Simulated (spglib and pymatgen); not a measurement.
## Y(FeSn)₆ structure problem

This cell was written in a non-standard basis with a shifted origin.

```xyz
39
Lattice="2.7009 4.4970 14.1253 5.4018 0.0000 0.0000 0.0000 0.0000 -28.2506" Properties=species:S:1:pos:R:3 pbc="T T T"
Fe     3.9200     3.5044     2.7806
Fe     5.2704     3.5242     5.1395
Fe     3.9222     3.5323     7.4815
Fe     6.6187     3.5323     7.4815
Fe     3.9178     3.4765    -1.9203
Fe     5.2704     3.4667    -4.2821
Fe     3.9200     3.5044   -11.3448
Fe     6.6230     3.4765    -1.9203
Fe     3.9178     3.4765    -6.6438
Fe     2.5695     3.5422     9.8432
Fe     5.2704     3.5242   -13.7037
Fe     6.6209     3.5044     2.7806
Fe     3.9222     3.5323   -16.0457
Fe     2.5695     3.4846     0.4216
Fe     6.6230     3.4765    -6.6438
Fe     2.5695     3.4846    -8.9858
Fe     6.6209     3.5044   -11.3448
Fe     6.6187     3.5323   -16.0457
Sn     2.5695     1.2560    -7.4518
Sn     2.5695     1.2560   -19.9640
Sn     2.5695     2.7256   -13.7037
Sn     5.2704     4.2833     0.4216
Sn     2.5695     1.2560   -16.8508
Sn     5.2704     1.2560    -2.7001
Sn     5.2704     1.2560   -12.1923
Sn     2.5695     1.2560    -1.1124
Sn     5.2704     1.2560   -21.5206
Sn     2.5695     1.2560   -10.5961
Sn     5.2704     1.2560     3.6281
Sn     5.2704     4.2833    -8.9858
Sn     2.5695     2.7256     5.1395
Sn     2.5695     4.2761    -4.2821
Sn     2.5695     1.2560     2.0319
Sn     5.2704     1.2560   -15.2942
Sn     5.2704     1.2560    -5.8641
Sn     5.2704     2.7328   -18.4074
Y      2.5695     1.2560    -4.2821
Y      5.2704     1.2560    -9.0367
Y      5.2704     1.2560     0.4725
```

### Question
Determine the space group and list the independent atoms.

### Answer
Orthorhombic, point group mmm, Pearson symbol oI78; the primitive cell holds 39 atoms. Sites, in one of the equivalent choices of origin:

Space group Immm (No. 71); a = 5.402 Å, b = 8.994 Å, c = 28.251 Å, α = 90.00°, β = 90.00°, γ = 90.00°

| atom | site | symmetry | x | y | z |
|---|---|---|---|---|---|
| Y | 2a | mmm | 0.0000 | 0.0000 | 0.0000 |
| Y | 4j | mm2 | 0.5000 | 0.0000 | 0.1683 |
| Fe | 4h | m2m | 0.5000 | 0.2458 | 0.0000 |
| Fe | 8k | -1 | 0.2500 | 0.2500 | 0.2500 |
| Fe | 8l | m.. | 0.0000 | 0.2478 | 0.1665 |
| Fe | 16o | 1 | 0.2496 | 0.2469 | 0.0836 |
| Sn | 4g | m2m | 0.0000 | 0.3358 | 0.0000 |
| Sn | 4i | mm2 | 0.0000 | 0.0000 | 0.4449 |
| Sn | 4i | mm2 | 0.0000 | 0.0000 | 0.1122 |
| Sn | 4i | mm2 | 0.0000 | 0.0000 | 0.2235 |
| Sn | 4j | mm2 | 0.5000 | 0.0000 | 0.0560 |
| Sn | 4j | mm2 | 0.0000 | 0.5000 | 0.1102 |
| Sn | 4j | mm2 | 0.0000 | 0.5000 | 0.2200 |
| Sn | 8l | m.. | 0.0000 | 0.1634 | 0.3335 |

Coordinates from mp-1201703 of the Materials Project (computed, not measured). (spglib and pymatgen; tolerance 0.01 Å.)
